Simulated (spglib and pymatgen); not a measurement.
## Zr4CoP in P4/mcc

```cif
data_Co2P2Zr8
_chemical_formula_sum 'Zr8 Co2 P2'
_space_group_name_H-M_alt 'P4/mcc'
_space_group_IT_number 124
_space_group_name_Hall '-P 4 2c'
_cell_length_a 6.41810
_cell_length_b 6.41810
_cell_length_c 5.46287
_cell_angle_alpha 90.000
_cell_angle_beta 90.000
_cell_angle_gamma 90.000
loop_
_atom_site_label
_atom_site_type_symbol
_atom_site_symmetry_multiplicity
_atom_site_Wyckoff_symbol
_atom_site_fract_x
_atom_site_fract_y
_atom_site_fract_z
_atom_site_occupancy
Zr1 Zr 8 m 0.16086 0.33291 0.00000 1
Co1 Co 2 a 0.00000 0.00000 0.25000 1
P1 P 2 c 0.50000 0.50000 0.25000 1
```

Q: Describe the stacking of atomic layers parallel to (110) and the surface mesh of an ideal cut.

A: Surface mesh 5.463 Å × 9.077 Å, angle 90.0°, area 49.58 Å². The stacking repeats (up to a lateral shift) every 4.538 Å. Layers (atoms within 0.1 Å grouped), per mesh:

```csv
layer,height (Å),atoms,gap to next (Å)
1,0.03,Zr4,1.49
2,1.52,Zr2,0.78
3,2.30,Co2 P2,0.78
4,3.08,Zr2,1.49
```

Structure: Materials Project mp-1102006, relaxed with DFT. By spglib and pymatgen, symprec 0.01 Å.
